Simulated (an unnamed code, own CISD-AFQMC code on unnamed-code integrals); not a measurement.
H4GeSi, SMILES `[SiH3][GeH]` (excited triplet) (charge 0, multiplicity 3). This triplet is an excited state, 0.65 eV above the relaxed singlet at the level frozen-core CCSD(T)/cc-pVTZ // PBE0-D3(BJ)/def2-TZVP (unnamed code).

Cartesian coordinates (Å):
```xyz
6

Si    -0.7033     0.0173     0.1028
Ge     1.5103    -0.7075    -0.3107
H     -0.8365     0.6070     1.4622
H     -1.5644    -1.1865     0.0008
H     -1.1342     1.0239    -0.9046
H      2.7280     0.2458    -0.3505
```
Charge 0, spin multiplicity 3.

Frozen-core correlation energies in cc-pVDZ at a geometry from PBE0-D3(BJ)/def2-TZVP, on an HF energy of -2366.54122 Ha (<S^2> = 2.01). Wave-function levels are from the unnamed code, the walk from an own CISD-AFQMC code on the unnamed code integrals (time step 0.005/Ha, trial state from CCSD amplitudes, largest double 0.04).

```
level    correlation energy (mHa)
-------  ------------------------
MP2                        -185.4
CCSD                       -226.8
CCSD(T)                    -232.9
```

Question: What correlation energy does phaseless AFQMC give, and where does it lie among these levels?

Answer: -234.3 ± 0.2 mHa (one standard error). AFQMC minus each level: MP2 -48.9 mHa, CCSD -7.5 mHa, CCSD(T) -1.3 mHa.
